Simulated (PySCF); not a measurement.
Gas-phase reaction: c-Si3H6 + 2 C3H8 = 3 vinylsilane + 2 H2

Energies from PySCF, thermal terms from the rigid-rotor harmonic-oscillator model, ideal gas at 1 bar. † marks an energy on the PBE0/def2-TZVP geometry and frequencies; other levels use their own. 6-31G* has spherical d functions here. All species are closed-shell singlets. B3LYP is the form with VWN-RPA correlation. c-Si3H6: computed as isolated molecules; such fragments, hydroxides, amides, oligomers or adducts are transient or little studied in the gas. The harmonic model lacks anharmonicity and excited electronic states, which grow with temperature; levels with a mode under 35 cm⁻¹ are left out. Internal rotation in C3H8, vinylsilane is treated as a harmonic vibration of one conformer, which makes the entropy rough.

ΔH° and ΔS° at 298 K: B3LYP/6-31G* 259 kJ, 277 J/K; B3LYP/def2-TZVP† 202 kJ, 275 J/K; PBE/def2-SVP 314 kJ, 278 J/K; PBE/def2-TZVP† 277 kJ, 275 J/K.

**Question.** With the heat capacities included, give log10 K (1 bar) at 800, 1400, 1600, 2000, 2500 K from B3LYP/6-31G*, B3LYP/def2-TZVP†, PBE/def2-SVP, PBE/def2-TZVP†.

**Answer.** 
| T (K) | B3LYP/6-31G* | B3LYP/def2-TZVP† | PBE/def2-SVP | PBE/def2-TZVP† |
|---|---|---|---|---|
| 800 | -1.7 | 1.9 | -5.3 | -3.0 |
| 1400 | 6.0 | 8.0 | 3.9 | 5.2 |
| 1600 | 7.3 | 9.0 | 5.4 | 6.6 |
| 2000 | 9.1 | 10.4 | 7.6 | 8.5 |
| 2500 | 10.5 | 11.5 | 9.2 | 9.9 |
